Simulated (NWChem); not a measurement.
```tsv
	SMILES	formula	geometry optimised at
A	[Br][Pb][I]	PbIBr, singlet	PBE-D3(BJ)/def2-SVP
B	C1=C[SiH2]CO1	C3H6OSi	PBE0/def2-SVP
C	[F][Mo]([Cl])([F])([F])=[O]	MoOClF3	PBE0/def2-SVP
D	O=C[SiH2][SiH3]	CH6OSi2	PBE0/def2-SVP
```

**Question.** Rank by dipole moment, lowest first, as NWChem gives it at B3PW91/def2-SVP; def2 core potentials past Kr. Flexible species stand in one conformer each, which need not be the lowest.

**Answer.** B (0.23 D), C (0.52 D), D (2.01 D), A (4.21 D)
